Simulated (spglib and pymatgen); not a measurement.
Space group Cmcm (No. 63); a = 3.772 Å, b = 10.350 Å, c = 6.745 Å, α = β = γ = 90.00°

```csv
atom,site,symmetry,x,y,z
Gd,4c,m2m,0.0000,0.5472,0.2500
Fe,8f,m..,0.0000,0.1667,0.5638
Si,4c,m2m,0.0000,0.2661,0.2500
C,4a,2/m..,0.0000,0.0000,0.0000
```

In the conventional cell, repeated periodically, the C atom at (0.0000, 0.0000, 0.0000) of the first cell is removed; no atom relaxes.

Problem. Give the symmetry of the changed crystal and its independent sites.

Solution. Monoclinic, point group 2/m (order 4, from 8), Pearson symbol mP19. (No energy is implied.) Sites in one of the equivalent settings:

Space group P2/m (No. 10); a = 6.745 Å, b = 3.772 Å, c = 10.350 Å, α = β = γ = 90.00°

| atom | site | symmetry | x | y | z |
|---|---|---|---|---|---|
| Gd | 2m | m | 0.2500 | 0.0000 | 0.5472 |
| Gd | 2n | m | 0.2500 | 0.5000 | 0.0472 |
| Fe | 2m | m | 0.5638 | 0.0000 | 0.1667 |
| Fe | 2n | m | 0.4362 | 0.5000 | 0.3333 |
| Fe | 2n | m | 0.0638 | 0.5000 | 0.3333 |
| Fe | 2m | m | 0.0638 | 0.0000 | 0.8333 |
| Si | 2n | m | 0.7500 | 0.5000 | 0.2339 |
| Si | 2m | m | 0.2500 | 0.0000 | 0.2661 |
| C | 1d | 2/m | 0.5000 | 0.0000 | 0.0000 |
| C | 1h | 2/m | 0.5000 | 0.5000 | 0.5000 |
| C | 1f | 2/m | 0.0000 | 0.5000 | 0.5000 |

The structure is the DFT-relaxed one (GGA, GGA+U or r2SCAN) of Materials Project entry mp-1205624. Worked out with spglib and pymatgen to 0.01 Å.
